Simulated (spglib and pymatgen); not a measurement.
# Sm5(Sn5Rh2)2 in P4/mbm

Space group P4/mbm (No. 127); a = b = 14.1702 Å, c = 4.5963 Å, α = β = γ = 90.00°

| atom | site | symmetry | x | y | z |
|---|---|---|---|---|---|
| Sm | 2a | 4/m.. | 0.0000 | 0.0000 | 0.0000 |
| Sm | 4h | m.2m | 0.1766 | 0.3234 | 0.5000 |
| Sm | 4h | m.2m | 0.3884 | 0.1116 | 0.5000 |
| Sn | 4g | m.2m | 0.0694 | 0.4306 | 0.0000 |
| Sn | 8i | m.. | 0.1978 | 0.1549 | 0.0000 |
| Sn | 8j | m.. | 0.0057 | 0.1628 | 0.5000 |
| Rh | 8i | m.. | 0.0272 | 0.2469 | 0.0000 |

**Question.** How many optical modes are there at Γ, of which symmetry, and which show in IR and Raman spectra?

**Answer.** Point group 4/mmm, 38 atoms in the primitive cell, 114 modes. Γ = 9A1g + 9A2g + 9B1g + 9B2g + 9Eg + 4A1u + 7A2u + 6B1u + 3B2u + 20Eu. Acoustic: A2u + Eu. IR active: 6A2u + 19Eu. Raman active: 9A1g + 9B1g + 9B2g + 9Eg. Silent: 9A2g + 4A1u + 6B1u + 3B2u. (Labels as in phonopy's character tables, standard setting.)

The structure is the DFT-relaxed one (GGA, GGA+U or r2SCAN) of Materials Project entry mp-1205030. Worked out with spglib and pymatgen to 0.01 Å.
